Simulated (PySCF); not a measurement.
```xyz
23

C     -2.1349    -0.9258    -1.5517
Si    -1.3883    -0.0892    -0.0443
C     -2.3505     1.4639     0.3934
C     -1.1176    -1.2483     1.4097
C      0.2070    -1.3297     1.6566
C      1.1124    -0.5460     0.7941
C      2.5026    -0.5181     0.9139
C      3.2549     0.2646     0.0356
C      2.6252     1.0148    -0.9559
C      1.2308     0.9876    -1.0770
C      0.4657     0.2135    -0.2107
H     -2.1187    -0.2489    -2.4206
H     -3.1820    -1.2133    -1.3669
H     -1.5680    -1.8321    -1.8116
H     -1.9098     1.9571     1.2726
H     -2.3377     2.1790    -0.4445
H     -3.4022     1.2276     0.6198
H     -1.8416    -1.8034     2.0116
H      0.6383    -1.9426     2.4574
H      2.9988    -1.1061     1.6912
H      4.3437     0.2886     0.1268
H      3.2216     1.6247    -1.6390
H      0.7504     1.5820    -1.8604
```

Charge 0, multiplicity 1.

Problem. Give the Mulliken and meta-Löwdin atomic charges from PBE0-D3(BJ)/def2-TZVP // PBE0-D3(BJ)/def2-SVP (PySCF 2.14.0).

Solution. 
```
atom  Mulliken (e)  meta-Löwdin (e)
----  ------------  ---------------
C1           -0.48            -0.60
Si2           0.31             0.91
C3           -0.48            -0.60
C4           -0.20            -0.38
C5           -0.23            -0.10
C6            0.24             0.01
C7           -0.28            -0.13
C8           -0.07            -0.12
C9           -0.14            -0.13
C10          -0.17            -0.11
C11          -0.01            -0.24
H12           0.13             0.13
H13           0.14             0.13
H14           0.15             0.13
H15           0.15             0.13
H16           0.13             0.13
H17           0.14             0.13
H18           0.12             0.13
H19           0.11             0.11
H20           0.11             0.12
H21           0.12             0.12
H22           0.12             0.12
H23           0.11             0.11
```
